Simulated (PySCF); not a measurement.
Dipole moment (D) of eight compounds of closed-shell metals: PBE beside ωB97X, computed with PySCF for isolated molecules in the bases named; differences from unrounded values. The eight are the first of their class met in an unordered collection, after screening for sound electronic states; none was chosen by its value, except that the dipole had to exceed 0.05 D. Each molecule has one DFT geometry for both levels.

| molecule | basis | ωB97X | PBE | difference |
|---|---|---|---|---|
| Al(Me)(OH)2(SH2) (CH7AlO2S), SMILES S.[CH3][Al]([OH])[OH] (of its parts, which are bonded in the computed structure), neutral, multiplicity 1 | def2-TZVP | 1.58 | 1.55 | -0.04 |
| Al(F)(GeH3)(OH) (AlFGeH4O), SMILES [F][Al]([OH])[GeH3] | def2-TZVP | 0.82 | 0.80 | -0.02 |
| Al(Br)(vinyl)(NH2) (C₂H₅AlBrN), SMILES [Br][Al]([CH]=C)[NH2] | def2-TZVP | 2.47 | 2.40 | -0.07 |
| Be(SMe)(GeH3) (CH6BeGeS), SMILES C[S][Be][GeH3] | def2-TZVP | 1.75 | 1.85 | 0.10 |
| Zn(OMe)(SH) (CH4OSZn), SMILES [Zn]([SH])[O]C | def2-TZVP | 1.31 | 1.17 | -0.14 |
| CH₆AlFSi, SMILES [SiH3][Al]([F])[CH3] | def2-TZVP | 1.79 | 1.75 | -0.04 |
| Al(AsH2)(F)(Me) (CH5AlAsF), SMILES [Al]([F])([AsH2])[CH3] | def2-TZVP | 1.81 | 1.75 | -0.06 |
| Al(F)(OMe)(SiH3) (CH₆AlFOSi), SMILES [F][Al]([SiH3])[O]C | def2-TZVP | 1.16 | 1.17 | 0.01 |

PBE lies below ωB97X in 6 and above it in 2 of the eight; the mean signed difference is -0.03 and the largest -0.14 D.
